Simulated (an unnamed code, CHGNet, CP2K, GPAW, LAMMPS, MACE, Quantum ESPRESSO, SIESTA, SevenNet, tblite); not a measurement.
# Running glassy 62GeO2-38BaO (mol %) (76 atoms) with SIESTA, part 2 of 2

How do the settings of SIESTA change the result for glassy 62GeO2-38BaO (mol %) (76 atoms)? A plane-wave run serves as the yardstick.

Program: SIESTA 5.4.2; the method stands at each step. Banners, paths, timers and routine set-up lines are dropped from the logs unmarked, and long logs keep their key lines alone; longer cuts are marked. The potentials were converted by us to PSML.

So far. Step 3 (PBE, SZP, shift 0.01 Ry, mesh 500 Ry): Against the first run (38 %), the force difference from the reference is 51 %, with 763 basis functions against 1034: the smaller basis costs accuracy. Step 4 (PBE, DZ, shift 0.01 Ry, mesh 500 Ry): Against the first run (38 %), the force difference from the reference is 53 %, with 676 basis functions against 1034: the smaller basis costs accuracy.

## Step 5: VdW-DF, PBE potentials, DZP, shift 0.01 Ry, mesh 500 Ry

Method: Kohn-Sham DFT, vdW-DF, PseudoDojo 0.4.1 norm-conserving pseudopotentials (converted to PSML), numerical atomic orbitals (DZP), diagonalisation.

input.fdf reads:

```
SystemLabel cell
NumberOfAtoms 76
NumberOfSpecies 3
%block ChemicalSpeciesLabel
  1 32 Ge
  2 56 Ba
  3 8 O
%endblock ChemicalSpeciesLabel
LatticeConstant 1.0 Ang
%block LatticeVectors
  10.75748 0.00000 0.00000
  0.00000 10.75748 0.00000
  0.00000 0.00000 10.75748
%endblock LatticeVectors
PAO.BasisSize DZP
PAO.EnergyShift 0.01 Ry
XC.Functional VDW
XC.Authors DRSLL
MeshCutoff 500 Ry
%block kgrid_Monkhorst_Pack
  1 0 0 0.0
  0 1 0 0.0
  0 0 1 0.0
%endblock kgrid_Monkhorst_Pack
SolutionMethod diagon
OccupationFunction FD
ElectronicTemperature 580 K
SCF.Mixer.Method Pulay
SCF.Mixer.Weight 0.15
SCF.Mixer.History 8
SCF.Mix Hamiltonian
MaxSCFIterations 300
SCF.DM.Tolerance 1e-04
SCF.H.Tolerance 1.0e-3 eV
WriteForces T
Write.HirshfeldPop T
Write.VoronoiPop T
Write.DM F
Write.H F
XML.Write F
AtomicCoordinatesFormat Fractional
%block AtomicCoordinatesAndAtomicSpecies
[... 76 atom lines left out: the same atoms as in the first run ...]
%endblock AtomicCoordinatesAndAtomicSpecies
```

Launch:

```sh
$ OMP_NUM_THREADS=1 mpirun -np 4 siesta < input.fdf > output.txt
```

The log of the run:

```text
Version         : 5.4.2
reinit: System Name:
reinit: System Label: cell
initatom: Reading input for the pseudopotentials and atomic orbitals ----------
Species number:   1 Atomic number:   32 Label: Ge
Species number:   2 Atomic number:   56 Label: Ba
Species number:   3 Atomic number:    8 Label: O
Ground state valence configuration (from tables):   4s02  4p02  4d00  4f00
Ground state valence configuration (from tables):   6s02  6p00  5d00  4f00
Ground state valence configuration (from tables):   2s02  2p04  3d00  4f00
---- Processing specs for species: Ge
GGA--PBE XC_GGA_X_PBE--XC_GGA_C_PBE pb
Semicore shell(s) with 10 electrons included in the valence for Ge
---- Processing specs for species: Ba
GGA--PBE XC_GGA_X_PBE--XC_GGA_C_PBE pb
[... lines left out ...]
Total number of electrons:   644.000000
[... lines left out ...]
stepf: Fermi-Dirac step function
        iscf     Eharris(eV)        E_KS(eV)     FreeEng(eV)     dDmax    Ef(eV) dHmax(eV)
[... lines left out ...]
SCF Convergence by DM+H criterion
[... lines left out ...]
SCF cycle converged after 13 iterations
[... lines left out ...]
   Max    4.729719
[... lines left out ...]
   Max    4.729719    constrained
Stress tensor Voigt[x,y,z,yz,xz,xy] (kbar):     -141.01     -140.60     -137.37        8.19        5.80        4.37
[... lines left out ...]
siesta: Etot    =    -73650.312332
siesta: FreeEng =    -73650.312684
siesta: Final energy (eV):
siesta:  Band Struct. =  -12480.210688
siesta:       Kinetic =   49628.294280
siesta:       Hartree =   28601.617848
siesta:         Exch. =  -17109.440585
siesta:         Corr. =   -1410.203293
siesta:   Exch.-corr. =  -18519.643877
siesta:  Ion-electron = -104354.873955
siesta:       Ion-ion =  -29005.706628
siesta:         Total =  -73650.312332
siesta:         Fermi =      -4.584627
siesta: Stress tensor (static) (eV/Ang**3):
siesta:    -0.088012    0.002725    0.003618
siesta:     0.002725   -0.087754    0.005114
siesta:     0.003618    0.005114   -0.085737
siesta: Cell volume =       1244.891902 Ang**3
siesta: Pressure (static):
siesta:                Solid            Molecule  Units
siesta:           0.00094937          0.00093188  Ry/Bohr**3
siesta:           0.08716749          0.08556124  eV/Ang**3
siesta:         139.65771271        137.08422156  kBar
    Orbital volume contribution        =          42.539290 eV
    (Free)E + p_basis*V_orbitals       =      -73607.773394 eV
    (Free)Eharris+ p_basis*V_orbitals  =      -73607.773394 eV
Hirshfeld Atomic Populations:
Atom #   charge [q] valence [e]  Species
     1     0.420181   13.579819  Ge
     2     0.562433   13.437567  Ge
     3     0.544296   13.455704  Ge
[...]
19     0.668294    9.331706  Ba
    20     0.483046    9.516954  Ba
    21     0.550131    9.449869  Ba
[...]
30    -0.404499    6.404499  O
    31    -0.397247    6.397247  O
    32    -0.285786    6.285786  O
[...]
--------------------
 Total    -0.000018
Voronoi Atomic Populations:
Atom #   charge [q] valence [e]  Species
[...]
17     0.659631   13.340369  Ge
    18     0.658026   13.341974  Ge
[...]
28     0.512620    9.487380  Ba
    29     0.367352    9.632648  Ba
[...]
75    -0.456056    6.456056  O
    76    -0.262741    6.262741  O
--------------------
 Total    -0.000018
```

Compared with the plane-wave run:

```yaml
r_m_s_force_component: 1.476 eV/Å
r_m_s_difference_of_force_components: 485 meV/Å
longest_difference_of_force_vectors: 1434 meV/Å
force_difference_over_r_m_s_force: 46.61 %
slope_of_forces_against_the_reference_s: 1.397
correlation_of_force_components: 0.9851
spacing_of_highest_filled_and_lowest_empty_level: 0.8606 eV
gap_difference: -0.7344 eV
pressure: 13.97 GPa
pressure_difference: 7.918 GPa
```

Against the first run (38 %), the force difference from the reference is 47 %; the model has changed, so this is no error of the program alone.

The run ends at a pressure of 13.97 GPa, with forces up to 4.8 eV/Å.

## Step 6: Side by side

Differences are against the plane-wave reference, forces as r.m.s. over components; share is that over the reference's r.m.s. force, slope the least-squares factor from reference forces to these. Total energies of different programs have different zeros and aren't compared.

```tsv
run	Δ force, r.m.s. (meV/Å)	share (%)	slope	Δ pressure (GPa)	Δ gap (eV)
reference	-	-	-	-	-
SIESTA PBE, DZP, shift 0.01 Ry, mesh 500 Ry	398	38.2	1.319	4.87	-0.816
SIESTA PBE, SZP, shift 0.01 Ry, mesh 500 Ry (coarse)	526	50.6	1.397	7.08	-1.02
SIESTA PBE, DZ, shift 0.01 Ry, mesh 500 Ry (coarse)	550	52.8	1.421	3.50	-1.10
SIESTA vdW-DF, PBE potentials, DZP, shift 0.01 Ry, mesh 500 Ry	485	46.6	1.397	7.92	-0.734
```

Rows marked coarse were listed beforehand as settings not expected to be converged; some can still land near the reference.

## Step 7: Outcome

```json
{
 "nearest in forces": "SIESTA PBE, DZP, shift 0.01 Ry, mesh 500 Ry, 38 %"
}
```

The PBE run in local orbitals, coarse settings apart, differs by 38 % (SIESTA PBE, DZP, shift 0.01 Ry, mesh 500 Ry); basis, grid and potentials can all enter. Rows with another functional or a dispersion term differ by 47 % (SIESTA vdW-DF, PBE potentials, DZP, shift 0.01 Ry, mesh 500 Ry), which mixes the change of model with differences of basis and potentials, some of them made for another functional. Runs with settings chosen to be coarse differ by 51 % (SIESTA PBE, SZP, shift 0.01 Ry, mesh 500 Ry) to 53 % (SIESTA PBE, DZ, shift 0.01 Ry, mesh 500 Ry), their programs' other errors included. SIESTA PBE, DZP, shift 0.01 Ry, mesh 500 Ry comes nearest, at 38 %; its pressure misses by +4.9 GPa. SIESTA PBE, DZ, shift 0.01 Ry, mesh 500 Ry stiffens the forces by a factor of 1.42 while following their directions (correlation 0.976); the slopes of the 4 SIESTA runs lie between 1.32 and 1.42. At the same functional, gaps differ from the reference's 1.59 eV by between -1.10 and -0.82 eV. In pressure, SIESTA PBE, SZP, shift 0.01 Ry, mesh 500 Ry misses by +7.1 GPa, at the same functional. The reference's pressure holds the uncorrected Pulay stress of its 60 Ry basis, so small pressure differences, and their order, may be the reference's own error. The quench rate of 20 K/ps is many orders above laboratory rates, so the cell is likely richer in defects and strain than a real sample. The network of bonds at the start is that of the classical potential that made the cell, and needn't be the one that DFT or experiment would give. The reference's pressure of 6.0 GPa belongs to a cell and atoms that aren't relaxed at this level. The electronic-structure runs sample only Γ, in a cell whose shortest periodic width is 11 Å. Spin–orbit coupling is left out, which matters for the levels of the heavy elements.

[Also dropped from logs without a mark: logging warnings of Python, and SIESTA's first energy breakdown and zero terms.]

[Logs are printed without paths, hosts, clocks, repeated set-up lines and the standing remarks that a program may print on its own settings, such as how far it seeks lower states.]

[Hosts, paths, dates, database ids (printed as entryN), source tags and the programs' standing remarks are cut or masked in the printed files.]

[This study's Quantum ESPRESSO runs used version 7.5.]
